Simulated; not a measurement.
## Convergence study of the k-point mesh for SiO2 (Cmm2, 6 atoms in the cell)

```yaml
crystal:
  lattice:
    - [4.19254, 0.00000, 0.00000]
    - [0.00000, 4.19254, 0.00000]
    - [0.00000, 0.00000, 2.67801]
  atoms:
    - { symbol: Si, position: [0.00000, 0.00000, 0.01867] }
    - { symbol: Si, position: [0.50000, 0.50000, 0.50000] }
    - { symbol: O, position: [0.30600, 0.30600, 0.00000] }
    - { symbol: O, position: [0.80600, 0.19400, 0.50000] }
    - { symbol: O, position: [0.19400, 0.80600, 0.50000] }
    - { symbol: O, position: [0.69400, 0.69400, 0.00000] }
```

Method: PBE (plane waves, PAW).

Base settings: basis.ecutwfc = 30.9 Ry; kpoints.mp_grid.grid = 6 6 9; hamiltonian.xc = pbe; hamiltonian.pseudopotentials = {kind: paw} (the program's default PAW files); scf.occupations.method = fermi_dirac; scf.occupations.width = 0.0015 Ry.

The second cell is the first with its lattice scaled by 0.98.

Only quantities that move along the ladder and can be compared are tabulated.

The count of work is k-points × plane waves × bands × iterations; it is no time. 

The starting cell has typed, rounded lattice constants, without a prior relaxation at this level. Its lattice was rescaled by up to half a per cent. One atom was moved a little off its site on purpose. In the base run, with a pressure of about 7 GPa the cell is away from its equilibrium volume at this level. In the base run, forces exceed 1 eV/Å. The program's pressure includes its estimate of the finite-basis (Pulay) stress.

```csv
kpoints.mp_grid.grid,free energy less the last step's (meV/atom),energy of the compressed cell less the first (meV/atom),pressure (GPa),largest difference of a force vector from the last step's (eV/Å),gap on the mesh (eV),count of work / last
2 2 2,136.89,56.46,8.73,0.075,5.372,0.0053
2 2 3,19.26,52.38,7.47,0.016,5.403,0.0045
3 3 4,2.52,52.64,7.47,0.001,5.411,0.0091
3 3 5,0.54,52.50,7.46,0.000,5.412,0.011
4 4 5,0.38,52.52,7.47,0.000,5.412,0.019
4 4 6,0.07,52.55,7.48,0.000,5.413,0.025
5 5 7,0.04,52.50,7.48,0.000,5.413,0.032
5 5 8,0.02,52.52,7.48,0.000,5.413,0.040
6 6 9,0.04,52.49,7.48,0.000,5.413,0.057
6 6 10,0.00,52.53,7.48,0.000,5.413,0.069
7 7 11,0.01,52.52,7.48,0.000,5.413,0.085
8 8 12,0.00,52.52,7.48,0.000,5.413,0.13
8 8 13,0.00,52.52,7.48,0.000,5.413,0.13
9 9 14,0.01,52.51,7.48,0.000,5.413,0.18
10 10 16,0.00,52.51,7.48,0.000,5.413,0.25
11 11 18,0.00,52.52,7.48,0.000,5.413,0.32
13 13 19,0.00,52.52,7.48,0.000,5.413,0.43
14 14 22,0.00,52.52,7.48,0.000,5.413,0.60
15 15 24,0.00,52.52,7.48,0.000,5.413,0.73
17 17 26,0.00,52.52,7.48,0.000,5.413,1.0
```

Coarsest kpoints.mp_grid.grid that holds the pressure within 0.1 GPa of the last step, with all finer ones: 2 2 3, at 0.0045 of the last step's count of work; the step before is off by 1.3 GPa.

Coarsest kpoints.mp_grid.grid that holds the free energy within 0.5 meV/atom of the last step, with all finer ones: 4 4 5, at 0.019 of the last step's count of work; the step before is off by 0.54 meV/atom.

The energy difference between the two cells stays within 1 meV/atom of the last step's from 2 2 3 on, the total only from 3 3 5 on: much of the error is common to both cells and cancels.

Keys are those of the program.
